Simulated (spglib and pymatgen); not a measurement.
Space group Pbam (No. 55); a = 10.5975 Å, b = 15.2722 Å, c = 3.7358 Å, α = β = γ = 90.00°

| atom | site | symmetry | x | y | z |
|---|---|---|---|---|---|
| Ge | 4g | ..m | 0.4228 | 0.1486 | 0.0000 |
| Ge | 4h | ..m | 0.2070 | 0.2704 | 0.5000 |
| As | 4g | ..m | 0.3505 | 0.3002 | 0.0000 |
| As | 4g | ..m | 0.2388 | 0.0500 | 0.0000 |
| As | 4h | ..m | 0.1176 | 0.1180 | 0.5000 |
| As | 4h | ..m | 0.0582 | 0.3939 | 0.5000 |

Task: Do the factor-group analysis of the Γ-point phonons.

Result: Point group mmm, 24 atoms in the primitive cell, 72 modes. Γ = 12Ag + 12B1g + 6B2g + 6B3g + 6Au + 6B1u + 12B2u + 12B3u. Acoustic: B1u + B2u + B3u. IR active: 5B1u + 11B2u + 11B3u. Raman active: 12Ag + 12B1g + 6B2g + 6B3g. Silent: 6Au. (Labels as in phonopy's character tables, standard setting.)

The structure is the DFT-relaxed one (GGA, GGA+U or r2SCAN) of Materials Project entry mp-17524. Worked out with spglib and pymatgen to 0.01 Å.
